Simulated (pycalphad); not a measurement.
Source of the numbers: pycalphad with the COST 507 light-alloy database (1999); pressure 1 atm. The data set is of 1999 and partly superseded. Kinetics are ignored, which matters at the lower temperatures.

### Question
How does the equilibrium phase assembly of Mn-83.6Ti (at.%) change on cooling from 2150 K to 500 K?

### Answer
| T (K) | phases above | phases below |
|---|---|---|
| 1726.3 | liquid | bcc + liquid |
| 1581.4 | bcc + liquid | bcc |
| 843.5 | bcc | bcc + hcp |
| 827.6 | bcc + hcp | ALPHA_TIMN + hcp |
Changes were sought between steps of 50 K, so a narrower field can be missed.

Database names, with the compositions (at.%) that they take in these runs: ALPHA_TIMN: Mn 50 Ti 50.
